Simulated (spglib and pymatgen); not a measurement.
Space group P-3 (No. 147); a = 9.790 Å, b = 9.790 Å, c = 3.409 Å, α = 90.00°, β = 90.00°, γ = 120.00°

| atom | site | symmetry | x | y | z |
|---|---|---|---|---|---|
| Rb | 1b | -3.. | 0.0000 | 0.0000 | 0.5000 |
| Nb | 6g | 1 | 0.6228 | 0.1091 | 0.2509 |
| S | 2d | 3.. | 0.3333 | 0.6667 | 0.2492 |
| S | 6g | 1 | 0.3480 | 0.0592 | 0.2475 |

In the conventional cell, repeated periodically, the S atom at (0.3480, 0.0592, 0.2475) of the first cell is replaced by Sc; no atom relaxes.

**Question.** What space group results, and how do the sites split?

**Answer.** Triclinic, point group 1 (order 1, from 6), Pearson symbol aP15. (No energy is implied.) Sites in one of the equivalent settings:

Space group P1 (No. 1); a = 3.4094 Å, b = c = 9.7899 Å, α = 120.00°, β = γ = 90.00°

```tsv
atom	site	symmetry	x	y	z
Rb	1a	1	0.5000	0.0000	0.0000
Nb	1a	1	0.7491	0.3772	0.8909
Nb	1a	1	0.2509	0.6228	0.1091
Nb	1a	1	0.7491	0.1091	0.4863
Nb	1a	1	0.2509	0.8909	0.5137
Nb	1a	1	0.7491	0.5137	0.6228
Nb	1a	1	0.2509	0.4863	0.3772
S	1a	1	0.7508	0.6667	0.3333
S	1a	1	0.2492	0.3333	0.6667
S	1a	1	0.7525	0.0592	0.7111
S	1a	1	0.2475	0.9408	0.2889
S	1a	1	0.7525	0.2889	0.3480
S	1a	1	0.2475	0.7111	0.6520
S	1a	1	0.7525	0.6520	0.9408
Sc	1a	1	0.2475	0.3480	0.0592
```

The structure is the DFT-relaxed one (GGA, GGA+U or r2SCAN) of Materials Project entry mp-1219680. Analysis: spglib and pymatgen, 0.01 Å.
